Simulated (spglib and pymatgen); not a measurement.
Space group P-62m (No. 189); a = 6.9752 Å, b = 6.9752 Å, c = 3.7509 Å, α = 90.00°, β = 90.00°, γ = 120.00°

| atom | site | symmetry | x | y | z |
|---|---|---|---|---|---|
| Tb | 3f | m2m | 0.0000 | 0.5904 | 0.0000 |
| Zn | 3g | m2m | 0.7608 | 0.7608 | 0.5000 |
| Ni | 1a | -62m | 0.0000 | 0.0000 | 0.0000 |
| Ni | 2d | -6.. | 0.3333 | 0.6667 | 0.5000 |

Question: Do the factor-group analysis of the Γ-point phonons.

Answer: Point group -6m2, 9 atoms in the primitive cell, 27 modes. Γ = 2A1' + 2A2' + 7E' + A1'' + 4A2'' + 2E''. Acoustic: E' + A2''. IR active: 6E' + 3A2''. Raman active: 2A1' + 6E' + 2E''. Silent: 2A2' + A1''. (Labels as in phonopy's character tables, standard setting.)

The structure is the DFT-relaxed one (GGA, GGA+U or r2SCAN) of Materials Project entry mp-13536. Worked out with spglib and pymatgen to 0.01 Å.
